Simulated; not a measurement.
Species: Si2H, net charge 0, doublet state. It need not be the lowest isomer of its formula. SMILES: [Si]#[SiH]
Structure (B3LYP-D3(BJ)/def2-TZVP minimum search):
```xyz
3

Si     0.0000     0.0000    -1.1562
Si     0.0000     0.0000     0.9798
H      0.0000     0.0000     2.4697
```
Charge 0, spin multiplicity 2.

Quantity: atomisation energy (electronic, to ground-state atoms), in kcal/mol. Cores are frozen in the correlated levels unless marked. Open shells are spin-unrestricted. Spin-orbit coupling is left out. Non-relativistic. The coupled-cluster limit lacks core correlation, which all-electron functionals hold. CBS(X,Y): correlation extrapolated as X^-3; Hartree-Fock from the larger set.

The UHF reference is spin-contaminated (<S^2> 0.34 over the pure value in the largest basis). The T1 diagnostic of CCSD in the largest basis is 0.076, which is high, so the coupled-cluster rows are less sure than usual.

```json
[
 {"level": "PBE0/6-31G*", "program": "unnamed code", "atomisation energy (kcal/mol)": "…"},
 {"level": "PBE0-D4/def2-TZVP", "program": "unnamed code + dftd4", "atomisation energy (kcal/mol)": "141.5"},
 {"level": "r2SCANh-D4/def2-TZVPD", "program": "unnamed code + dftd4", "atomisation energy (kcal/mol)": "…"},
 {"level": "CCSD/def2-SVPD", "program": "unnamed code", "atomisation energy (kcal/mol)": "…"},
 {"level": "CCSD/def2-QZVPPD", "program": "unnamed code", "atomisation energy (kcal/mol)": "132.7"},
 {"level": "CCSD(T)/CBS(def2-TZVPPD,def2-QZVPPD)", "program": "unnamed code", "atomisation energy (kcal/mol)": "142.0"}
]
```

Some entries are withheld; supply them.


- PBE0/6-31G*, atomisation energy (kcal/mol): 136.0
- r2SCANh-D4/def2-TZVPD, atomisation energy (kcal/mol): 143.1
- CCSD/def2-SVPD, atomisation energy (kcal/mol): 120.4
